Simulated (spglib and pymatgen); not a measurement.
```yaml
crystal:
  lattice:
    - [4.42305, 0.00000, 0.00000]
    - [0.00000, 4.42305, 0.00000]
    - [0.00000, 0.00000, 10.28046]
  atoms:
    - { symbol: Sm, position: [0.00000, 0.50000, 0.75481] }
    - { symbol: Sm, position: [0.50000, 0.00000, 0.24519] }
    - { symbol: Sb, position: [0.50000, 0.50000, 0.00000] }
    - { symbol: Sb, position: [0.00000, 0.00000, 0.00000] }
    - { symbol: Sb, position: [0.00000, 0.50000, 0.31874] }
    - { symbol: Sb, position: [0.50000, 0.00000, 0.68126] }
    - { symbol: Au, position: [0.50000, 0.50000, 0.50000] }
    - { symbol: Au, position: [0.00000, 0.00000, 0.50000] }
```

Problem. Write the same structure as an XYZ file.

Solution. 
```xyz
8
Lattice="4.4230 0.0000 0.0000 0.0000 4.4230 0.0000 0.0000 0.0000 10.2805" Properties=species:S:1:pos:R:3 pbc="T T T"
Sm     0.0000     2.2115     7.7598
Sm     2.2115     0.0000     2.5207
Sb     2.2115     2.2115     0.0000
Sb     0.0000     0.0000     0.0000
Sb     0.0000     2.2115     3.2768
Sb     2.2115     0.0000     7.0037
Au     2.2115     2.2115     5.1402
Au     0.0000     0.0000     5.1402
```

Structure: Materials Project mp-1079703, relaxed with DFT. Worked out with spglib and pymatgen to 0.01 Å.
